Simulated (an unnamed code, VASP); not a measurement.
# Cross-check of Ta2SiS2 between VASP and the unnamed code

Wanted: the spread between two codes on one cell, functional and k mesh. Of the first pair: The structure shown is the start of the unnamed-code relaxation below; VASP solves that cell, so the two are compared at the walk's first step.

Calculated with the unnamed code; plane waves, with VASP 6.6.1 beside it; PBE.

## Step 1: The structure

The cell holds 5 atoms: 2 Ta, 2 S and 1 Si. Its edges and angles: a = 3.453 Å, b = 3.453 Å, c = 35.504 Å, α = 90.0°, β = 90.0°, γ = 60.0°. Vacuum lies along c. The height across the vacuum is the one that the program set for its solve, not the one typed.

## Step 2: unnamed code: relaxation, PBE

The unnamed code runs on its default PAW (the set named soft_2) files.

The two programs are compared at the cell with which this relaxation starts, whose forces are those of its first step.

Contents of input.yaml:

```yaml
crystal:
  lattice:
    - [3.45328539, 0.0, 0.0]
    - [1.7266427, 2.99063288, 0.0]
    - [0.0, 0.0, 21.57181981]
  atoms:
    - { symbol: Ta, position: [0.66666667, 0.66666667, 0.55762627] }
    - { symbol: Ta, position: [0.33333333, 0.33333333, 0.44237373] }
    - { symbol: S, position: [0.66666667, 0.66666667, 0.36435565] }
    - { symbol: S, position: [0.33333333, 0.33333333, 0.63564435] }
    - { symbol: Si, position: [0.0, 0.0, 0.5] }
  periodic: [true, true, false]
kpoints:
  mp_grid: { grid: [9, 9, 1] }
scf:
  occupations: { method: fermi_dirac, width: 0.05 }
hamiltonian:
  xc: pbe
  pseudopotentials: { kind: paw }
output:
  forces: true
  stress: true
relax:
  f_tol: 0.02
  max_steps: 50
  cell: {}
```

Run with:

```bash
> dft run input.yaml --threads 4 --pin off --max-ram 8192MiB --backend cpu --events-out ev --progress --plain --runs-dir out
```

Numbers of over 12 decimals in the logs are rounded to 6 here.

The log of the run:

```text
Warning: crystal.periodic: the lattice vector that does not repeat stood 0.000° off the slab's normal, 21.572 Å along it as the deck builds it. The run solves the slab on a vector along the normal, 35.504 Å long, with every atom where it was (on the deck's vector they left 15.72 Å outside them, and the widest stretch free of ions among them is 1.68 Å). A fractional position that the run reports is one of the run's ce [...]
crystal.periodic: the lattice vector that does not repeat stood 0.000° off the slab's normal, 21.572 Å along it as the deck builds it. The run solves the slab on a vector along the normal, 35.504 Å long, with every atom where it was (on the deck's vector they left 15.72 Å outside them, and the widest stretch free of ions among them is 1.68 Å). A fractional position that the run reports is one of the run's cell, which [...]
Engine: dft, x86_64-unknown-linux-gnu
Pseudopotentials: kind: paw
Pseudopotential: Ta, paw, valence charge 13, recommended cutoff 420 eV (normal), Ta.paw
Pseudopotential: S, paw, valence charge 6, recommended cutoff 420 eV (normal), S.paw
Pseudopotential: Si, paw, valence charge 4, recommended cutoff 420 eV (normal), Si.paw
Functional definition: PBE
  parameter kappa = 0.804
  parameter beta = 0.066725
  exchange = pbe_x(kappa = kappa, mu = beta*pi^2/3)
  correlation = pbe_c(beta = beta)
Crystal: 5 atoms, lattice volume = 366.672 Å³
Basis set: ecut = 420 eV, 7127 PW (Γ), exchange–correlation on 48×48×480 points (8 copies of the dense FFT grid, shifted against one another)
Bands: 26, of which v1, the nominal top of the filled ones, is band 21 counted from 1 (20 counted from 0)
Symmetry: 12 space group operations
Space group: P-3m1 (ITA 164), of the structure as read, at distance tolerance 7.2e-5 Å
k-points: 12 of 81
Non-local potential: Ta, projectors of the file, l = 0: 3, l = 1: 2, l = 2: 2, l = 3: 1
Non-local potential: S, projectors of the file, l = 0: 2, l = 1: 2, l = 2: 2
Non-local potential: Si, projectors of the file, l = 0: 2, l = 1: 2, l = 2: 2
PAW form: soft (Blöchl's): semilocal exchange-correlation on the pseudo side does not see the compensation charge
PAW one-centre angular grid: Ta, 590 points (default); XC on 64 Gauss nodes
PAW one-centre angular grid: S, 110 points (default); XC on 64 Gauss nodes
PAW one-centre angular grid: Si, 110 points (default); XC on 64 Gauss nodes
Initial density: superposition of atomic densities (neutral atoms: chi_scale 0, normalization atom), corrected by the library's trained network
Initial wavefunctions: pseudopotential atomic-orbital guess
[...]
Crystal: 5 atoms, lattice volume = 382.118 Å³
Basis set: ecut = 420 eV, 7385 PW (Γ), exchange–correlation on 48×48×480 points (8 copies of the dense FFT grid, shifted against one another)
iter 1 solved again at ethr=2.13e-4 eV; its pass at ethr=3.10e-3 eV (dr2=8.93e-2 eV) is discarded
SCF iter   1: F=—  HF=-22307.376986 eV  |F-HF|=—  |Δ(HF+E_count)|=         —  Δρ=2.11e-3  dr2=8.58e-2  ethr=2.13e-4  ⟨swp⟩=2.2  Hψ=2714  notcnv=0
preconditioner: auto → LDOS  [metal: Δε(μ)=0.089 eV  Ē_g=6.976 eV  σ=0.050 eV  W_gap=0.40  n_scr=20 (ndim 8)  ℏωp=9.7 eV  f_vac=0.732  D(μ)=2.00/eV (n_scr^D=10)  β→1.0]
SCF iter   2: F=—  HF=-22307.368543 eV  |F-HF|=—  |Δ(HF+E_count)|=   8.44e-3  Δρ=1.15e-3  dr2=1.75e-2  ethr=2.04e-4  ⟨swp⟩=3.2  Hψ=530  notcnv=0
SCF iter   3: F=—  HF=-22307.365525 eV  |F-HF|=—  |Δ(HF+E_count)|=   3.02e-3  Δρ=1.95e-4  dr2=3.90e-4  ethr=4.17e-5  ⟨swp⟩=2.1  Hψ=448  notcnv=0
SCF iter   4: F=—  HF=-22307.365624 eV  |F-HF|=—  |Δ(HF+E_count)|=   9.96e-5  Δρ=1.13e-4  dr2=3.83e-5  ethr=9.29e-7  ⟨swp⟩=2.4  Hψ=607  notcnv=0
SCF iter   5: F=—  HF=-22307.365619 eV  |F-HF|=—  |Δ(HF+E_count)|=   4.94e-6  Δρ=3.89e-5  dr2=4.90e-6  ethr=9.12e-8  ⟨swp⟩=3.5  Hψ=769  notcnv=0
SCF iter   6: F=-22307.365618 eV  HF=-22307.365618 eV  |F-HF|=1.94e-8  |Δ(HF+E_count)|=   1.75e-6  Δρ=7.77e-6  dr2=1.48e-7  ethr=1.19e-9  ⟨swp⟩=5.9  Hψ=2016  notcnv=0
SCF 3 converged in 6 iterations: F = -22307.365618 eV  dr2 = 1.48e-7
relax step   3: F+E_penalty+E_count = -22307.36561761 eV  Δ(F+E_penalty+E_count) = -9.834e-2 eV  max|allowed force component| = 2.066e-1 eV/Å  Δτ_max = 0.0566 Å  P = +1.039 N/m  Ω = 382.118 Å³  energy of the carried Pulay correction = -8.320e-4 eV  fix = [c, alpha, beta]  reactions: c +0.000 N/m  (6 SCF iters, dr2 threshold 5.00e-7 eV, accepted)
[...]
relax step   4: F+E_penalty+E_count = -22307.37039103 eV  Δ(F+E_penalty+E_count) = -4.773e-3 eV  max|allowed force component| = 5.942e-2 eV/Å  Δτ_max = 0.0265 Å  P = -0.084 N/m  Ω = 387.561 Å³  energy of the carried Pulay correction = -1.117e-3 eV  fix = [c, alpha, beta]  reactions: c -0.000 N/m  (5 SCF iters, dr2 threshold 5.00e-7 eV, accepted)
[...]
relax step   5: F+E_penalty+E_count = -22307.37114807 eV  Δ(F+E_penalty+E_count) = -7.570e-4 eV  max|allowed force component| = 1.892e-2 eV/Å  Δτ_max = 0.0102 Å  P = -0.017 N/m  Ω = 386.450 Å³  energy of the carried Pulay correction = -1.059e-3 eV  fix = [c, alpha, beta]  reactions: c -0.000 N/m  (4 SCF iters, dr2 threshold 2.21e-7 eV, accepted)
[...]
relax step   6: F+E_penalty+E_count = -22307.37243222 eV  Δ(F+E_penalty+E_count) = -1.284e-3 eV  max|allowed force component| = 1.884e-2 eV/Å  Δτ_max = 0.0000 Å  P = -0.002 N/m  Ω = 386.450 Å³  fix = [c, alpha, beta]  reactions: c -0.000 N/m  stress off target by 2.04e-3 N/m on what of the cell is left free  SCF on the basis re-selected at this cell (its energy is not comparable with the rows above)  (6 SCF iters)
basis re-selected at this cell: Δ(F+E_penalty+E_count) = -1.284e-3 eV, ΔP = +0.015 N/m vs the last step (what re-selecting the basis moved, of the pressure what is left beyond the Pulay correction that the steps carried, after the strain that the cell walked since its last selection, with what the two solves' SCF thresholds leave and, on support functions, any second-order correction that the steps lacked; it is no m [...]
SCF converged after 6 iterations
Free energy (F): -22307.372432 eV
Harris-Foulkes:  -22307.372432 eV  (|F-HF|=1.08e-9)
Internal energy: -22307.357025 eV  (E = F + TS)
E sigma→0 (E₀):  -22307.364729 eV
Entropy (-TS):   -0.015407 eV (-3.081 meV/atom)
Fermi energy:    -5.150032 eV
--- Per-component energies (eV) ---
  E_band       = -1058.129069
  E_kinetic    = 985.296896
  E_local      = -97881.749121  (includes V_loc(G=0)·N_el)
  E_nonlocal   = 112.481681
  E_hartree    = 48297.231914
  E_xc         = -686.810234
  E_vxc        = -630.225006  (∫ρ·V_xc dr)
  E_paw        = -18506.566272  (= ΣΔE_a)
  E_vpaw       = -238.397684  (= ΣTr[D̂ρ^β])
  E_aug_tail   = 0.000312  (compensation charges beyond the density's cutoff)
  E_ewald      = 45372.757798
  E_smearing   = -0.015407  (= −TS)
  E_closure    = -0.000000  (closes the sum)
  Σ components = -22307.372432   (vs F -22307.372432, Δ=0.00e0)
--- Forces (eV/Å), atoms counted from 1 ---
  atom   1  Ta     0.00000000    -0.00000000     0.01883521
  atom   2  Ta    -0.00000000     0.00000000    -0.01883521
  atom   3  S     -0.00000000    -0.00000000     0.00673059
  atom   4  S      0.00000000     0.00000000    -0.00673059
  atom   5  Si     0.00000000    -0.00000000     0.00000000
  max |Σ_I F_I| component: 6.94e-18 eV/Å
--- 2D stress c σ (N/m, compression-positive) ---
       -0.002043       0.000000      -0.000000
        0.000000      -0.002043       0.000000
       -0.000000       0.000000      -0.000000
  P = ½ c Tr σ = -0.0020 N/m
--- Relaxed structure (5 steps of the walk, 5 accepted, 1 SCFs on fresh bases) ---
  F+E_penalty+E_count = -22307.37243222 eV   max|allowed force component| = 1.884e-2 eV/Å   (the final SCF, on the basis selected at the relaxed cell)
  cell:  # Å, volume = 386.4504 Å³
    - [3.545199, -2.963585698505543e-9, 0]
    - [1.772599, 3.070232, 0]
    - [0, 0, 35.504382]
  atoms:
    - { symbol: Ta, position: [0.666667, 0.666667, 0.344826] }
    - { symbol: Ta, position: [0.333333, 0.333333, 0.262756] }
    - { symbol: S, position: [0.666667, 0.666667, 0.220984] }
    - { symbol: S, position: [0.333333, 0.333333, 0.386598] }
    - { symbol: Si, position: [0, 0, 0.303791] }
```

Elapsed: 22 s, on 4 threads of Intel Xeon Platinum 8259CL at 2.50GHz (Skylake/Cascade Lake), shared host; peak memory 0.85 GiB.

Reading the cycles: dr2 is the Hartree energy of the density residual (eV), the measure of convergence; HF is the Harris–Foulkes estimate of the energy, which meets the free energy F at convergence.

## Step 3: VASP: single point, PBE, start cell, pair 1

The same cell, functional, mesh and smearing now go to VASP, with its own data sets.

Lines of VASP's logs that name or quote its potential files are left out.

Contents of INCAR:

```
SYSTEM = Ta2SiS2
PREC = Accurate
ENCUT = 400
EDIFF = 1E-06
NELM = 120
ISMEAR = -1
SIGMA = 0.05
LREAL = .FALSE.
ALGO = Normal
GGA = PE
NBANDS = 25
LASPH = .TRUE.
LORBIT = 11
LWAVE = .FALSE.
LCHARG = .FALSE.
ISIF = 2
LDIPOL = .TRUE.
IDIPOL = 3
DIPOL = 0.5 0.5 0.304
LVHAR = .TRUE.
GGA_COMPAT = .FALSE.
NELMDL = -8
KPAR = 2
```

Contents of POSCAR:

```
Ta2SiS2
1.0
    3.4532850000      0.0000000000      0.0000000000
    1.7266430000      2.9906330000      0.0000000000
    0.0000000000      0.0000000000     35.5043820000
Ta S Si
2 2 1
Direct
    0.6666666259      0.6666665552      0.3388036158
    0.3333333741      0.3333334448      0.2687782595
    0.6666666259      0.6666665552      0.2213758854
    0.3333333741      0.3333334448      0.3862059900
    0.0000000000      0.0000000000      0.3037909518
```

Contents of KPOINTS:

```
Automatic mesh
0
Gamma
9 9 1
0 0 0
```

The projector-augmented-wave data sets are Ta_pv, S and Si (PBE family, release 64).

Run with:

```bash
> mpirun -np 2 vasp_std
```

The log of the run:

```text
[banner, memory and clock lines left out]
running    2 mpi-ranks, on    1 nodes
 distrk:  each k-point on    1 cores,    2 groups
 distr:  one band on    1 cores,    1 groups

 POSCAR found type information on POSCAR TaS Si
 POSCAR found :  3 types and       5 ions
 LDA part: xc-table for (Slater+PW92), standard interpolation
 POSCAR, INCAR and KPOINTS ok, starting setup
 FFT: planning ... GRIDC
 FFT: planning ... GRID_SOFT
 FFT: planning ... GRID
 WAVECAR not read
 entering main loop
       N       E                     dE             d eps       ncg     rms          rms(c)
DAV:   1     0.234799600864E+03    0.23480E+03   -0.16080E+04   776   0.944E+02
DAV:   2    -0.195263976553E+02   -0.25433E+03   -0.25161E+03   801   0.231E+02
DAV:   3    -0.415095468801E+02   -0.21983E+02   -0.21828E+02   776   0.650E+01
DAV:   4    -0.419943725015E+02   -0.48483E+00   -0.48061E+00   823   0.112E+01
DAV:   5    -0.420114281217E+02   -0.17056E-01   -0.17023E-01   832   0.193E+00
DAV:   6    -0.420123225864E+02   -0.89446E-03   -0.89426E-03   880   0.414E-01
DAV:   7    -0.420123451765E+02   -0.22590E-04   -0.22586E-04   808   0.643E-02
DAV:   8    -0.420123467569E+02   -0.15804E-05   -0.15808E-05   744   0.144E-02    0.282E+01
DAV:   9    -0.392469682341E+02    0.27654E+01   -0.87680E+00   686   0.166E+01    0.127E+01
DAV:  10    -0.390446209957E+02    0.20235E+00   -0.23440E+00   776   0.783E+00    0.258E+00
DAV:  11    -0.390053680189E+02    0.39253E-01   -0.50403E-01   717   0.416E+00    0.161E+00
DAV:  12    -0.389940850669E+02    0.11283E-01   -0.61210E-02   722   0.139E+00    0.468E-01
DAV:  13    -0.389911749332E+02    0.29101E-02   -0.12696E-02   773   0.647E-01    0.215E-01
DAV:  14    -0.389906553203E+02    0.51961E-03   -0.20188E-03   747   0.272E-01    0.138E-01
[...]
DAV:  20    -0.389908576255E+02   -0.76597E-04   -0.10024E-05   657   0.991E-03    0.314E-03
DAV:  21    -0.389909110202E+02   -0.53395E-04   -0.20038E-06   543   0.478E-03    0.172E-03
DAV:  22    -0.389909423027E+02   -0.31283E-04   -0.40588E-07   421   0.233E-03    0.111E-03
DAV:  23    -0.389909556711E+02   -0.13368E-04   -0.54821E-07   482   0.205E-03    0.637E-04
DAV:  24    -0.389909626842E+02   -0.70131E-05   -0.17622E-07   379   0.116E-03    0.376E-04
DAV:  25    -0.389909644066E+02   -0.17224E-05   -0.40639E-08   346   0.614E-04    0.189E-04
DAV:  26    -0.389909654066E+02   -0.10000E-05   -0.25062E-08   330   0.422E-04    0.164E-04
DAV:  27    -0.389909656737E+02   -0.26714E-06   -0.56205E-09   306   0.250E-04
   1 F= -.38990966E+02 E0= -.38984801E+02  d E =-.123294E-01
```

(Continued in part 2 of 2.)

[Lines on the potential files, build, host, timing and source positions are cut from VASP's logs without a mark.]

[Logs are printed without paths, hosts, clocks, repeated set-up lines and the standing remarks that a program may print on its own settings, such as how far it seeks lower states.]

[Hosts, paths, dates, database ids (printed as entryN), source tags and the programs' standing remarks are cut or masked in the printed files.]

[VASP runs that did not converge can be left out without a line of their own.]
